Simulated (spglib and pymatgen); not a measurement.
**MgGa₃ in Pm-3m**

Space group Pm-3m (No. 221); a = b = c = 4.1284 Å, α = β = γ = 90.00°

```
atom  site  symmetry       x       y       z
----  ----  --------  ------  ------  ------
Mg      1a      m-3m  0.0000  0.0000  0.0000
Ga      3c    4/mm.m  0.0000  0.5000  0.5000
```

Task: Generate every atomic position in the conventional cell.

Result: 4 atoms, in fractional coordinates:

```tsv
atom	x	y	z
Mg	0.0000	0.0000	0.0000
Ga	0.0000	0.5000	0.5000
Ga	0.5000	0.0000	0.5000
Ga	0.5000	0.5000	0.0000
```

Structure: Materials Project mp-1094969, relaxed with DFT. (spglib and pymatgen; tolerance 0.01 Å.)
